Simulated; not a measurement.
Molecule: AlF, charge 1, multiplicity 2. 
Coordinates optimised at B3LYP-D3(BJ)/def2-TZVP:
```xyz
2

Al     0.0000     0.0000    -0.6579
F      0.0000     0.0000     0.9504
```
Charge +1, spin multiplicity 2.

Basis-set convergence of Hartree-Fock and CCSD(T) correlation energies (hartree) with the program. Cores are frozen in the correlated levels unless marked. UHF or UKS for open shells. Spin-orbit coupling is left out. No relativistic terms.

```json
[
 {"basis": "cc-pV(D+d)Z", "functions": "37", "E(HF)": "-341.10953", "E(corr, CCSD(T))": "-0.22022"},
 {"basis": "cc-pV(T+d)Z", "functions": "69", "E(HF)": "-341.15866", "E(corr, CCSD(T))": "-0.29082"},
 {"basis": "cc-pV(Q+d)Z", "functions": "119", "E(HF)": "-341.17192", "E(corr, CCSD(T))": "-0.31622"},
 {"basis": "cc-pV(5+d)Z", "functions": "191", "E(HF)": "-341.17458", "E(corr, CCSD(T))": "-0.32588"}
]
```

Extrapolating the two largest sets (X = 4 and 5) as X^-3: E(corr) = (125·(-0.32588) - 64·(-0.31622))/61 = -0.3360 Eh, an estimate of the basis-set limit. The largest set recovers 97.0 % of it, the smallest 65.5 %.
